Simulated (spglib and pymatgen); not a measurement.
Space group Pmma (No. 51); a = 7.720 Å, b = 3.860 Å, c = 3.867 Å, α = β = γ = 90.00°

```csv
atom,site,symmetry,x,y,z
W,2e,mm2,0.7500,0.0000,0.0108
O,2f,mm2,0.2500,0.5000,0.0103
O,2e,mm2,0.2500,0.0000,0.5034
O,2a,.2/m.,0.0000,0.0000,0.0000
```

**Question.** Describe the stacking of atomic layers parallel to (011) and the surface mesh of an ideal cut.

**Answer.** Surface mesh 5.463 Å × 7.720 Å, angle 90.0°, area 42.18 Å². The stacking repeats (up to a lateral shift) every 2.732 Å. Layers (atoms within 0.1 Å grouped), per mesh:

```tsv
layer	height (Å)	atoms	gap to next (Å)
1	0.03	O4	1.37
2	1.39	W2 O2	1.37
```

Structure: Materials Project mp-715923, relaxed with DFT. Worked out with spglib and pymatgen to 0.01 Å.
